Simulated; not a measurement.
Isomers of C2H6O2Si, B3LYP-D3(BJ)/def2-TZVP minima from an xTB search, which can miss the lowest.
Isomer 1, SMILES O=C(O)C[SiH3] (charge 0, multiplicity 1):
```xyz
11

O     -1.68545    -0.30089     1.41136
C     -1.23883    -0.20287     0.29745
O     -1.86768     0.50324    -0.67631
C      0.05358    -0.78037    -0.17968
Si     1.50253     0.43004     0.02647
H     -2.67312     0.87017    -0.27946
H      0.27259    -1.67025     0.40960
H     -0.01259    -1.04755    -1.23492
H      2.73632    -0.25166    -0.42621
H      1.27480     1.63761    -0.79648
H      1.63786     0.81251     1.44817
```
Isomer 2, SMILES O=CCO[SiH3] (charge 0, multiplicity 1, Z-matrix in Å and degrees):
```
O
C 1 1.3876
H 2 1.1003 1 110.40
H 2 1.1003 3 105.82 1 119.49
C 2 1.5025 3 107.08 4 113.97
O 5 1.2032 2 123.49 3 123.47
H 5 1.1090 6 121.57 2 -179.99
Si 1 1.6615 2 133.27 3 -121.98
H 8 1.4782 1 113.19 2 63.96
H 8 1.4782 9 111.02 1 128.54
H 8 1.4811 9 108.51 10 119.17
```

Correlated levels freeze the cores. MP2 and its Hartree–Fock in cc-pV(Q+d)Z are density fitted.

Codes used: the program with Gaussian orbitals. Values without a source in brackets are computed.

The energy of isomer 2 above isomer 1 is E(isomer 2) − E(isomer 1). Total energies (hartree):

| level | isomer 2 | isomer 1 |
|---|---|---|
| HF/cc-pV(T+d)Z | -518.0059383 | -518.0141856 |
| MP2/cc-pV(T+d)Z | -518.9235688 | -518.9382686 |
| HF/cc-pV(Q+d)Z | -518.0269781 | -518.0347012 |
| MP2/cc-pV(Q+d)Z | -519.0115915 | -519.0261693 |
| CCSD(T)/cc-pV(T+d)Z | -518.9969788 | -519.0102477 |

Task: Work out the energy of isomer 2 above isomer 1 at the basis-set limit: extrapolate the MP2 correlation part as X⁻³, take Hartree–Fock from the larger set, and add the CCSD(T) − MP2 difference of cc-pV(T+d)Z.

Result: 
1. Differences (1 hartree = 627.509 kcal/mol): HF/cc-pV(T+d)Z 5.175; MP2/cc-pV(T+d)Z 9.224; HF/cc-pV(Q+d)Z 4.846; MP2/cc-pV(Q+d)Z 9.148; CCSD(T)/cc-pV(T+d)Z 8.326.
2. Correlation parts, MP2 less HF: 4.049 in cc-pV(T+d)Z (X = 3), 4.301 in cc-pV(Q+d)Z (X = 4).
3. Limit (4³·(4.301) − 3³·(4.049))/(4³ − 3³) = 4.486; with HF/cc-pV(Q+d)Z it gives 9.332.
4. CCSD(T) less MP2 in cc-pV(T+d)Z: -0.898.
Result: 8.43 kcal/mol, against 9.22 at MP2/cc-pV(T+d)Z. It is an estimate of this method's limit, not of the exact value.
